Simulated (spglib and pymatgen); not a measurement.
Space group P4₂/mnm (No. 136); a = b = 4.6812 Å, c = 9.4056 Å, α = β = γ = 90.00°

```json
[
 {"atom": "Fe", "site": "2a", "symmetry": "m.mm", "x": "0.0000", "y": "0.0000", "z": "0.0000"},
 {"atom": "Sb", "site": "4e", "symmetry": "2.mm", "x": "0.0000", "y": "0.0000", "z": "0.3324"},
 {"atom": "O", "site": "4f", "symmetry": "m.2m", "x": "0.3098", "y": "0.3098", "z": "0.0000"},
 {"atom": "O", "site": "8j", "symmetry": "..m", "x": "0.3026", "y": "0.3026", "z": "0.3285"}
]
```

The cell is strained by +2 % along [110]; perpendicular directions and fractional coordinates are kept.

Problem. Give the symmetry of the changed crystal and its independent sites.

Solution. Orthorhombic, point group mmm (order 8, from 16), Pearson symbol oS36. Geometry alone; nothing is said of energy. Sites in one of the equivalent settings:

Space group Cmmm (No. 65); a = 6.6203 Å, b = 6.7527 Å, c = 9.4056 Å, α = β = γ = 90.00°

```
atom  site  symmetry       x       y       z
----  ----  --------  ------  ------  ------
Fe      2a       mmm  0.0000  0.0000  0.0000
Fe      2c       mmm  0.0000  0.5000  0.5000
Sb      4k       mm2  0.0000  0.0000  0.3324
Sb      4l       mm2  0.0000  0.5000  0.1676
O       4i       m2m  0.0000  0.3098  0.0000
O       4h       2mm  0.3098  0.5000  0.5000
O       8n       m..  0.0000  0.3026  0.3285
O       8o       .m.  0.1974  0.0000  0.1715
```

Structure: Materials Project mp-505009, relaxed with DFT. Worked out with spglib and pymatgen to 0.01 Å.
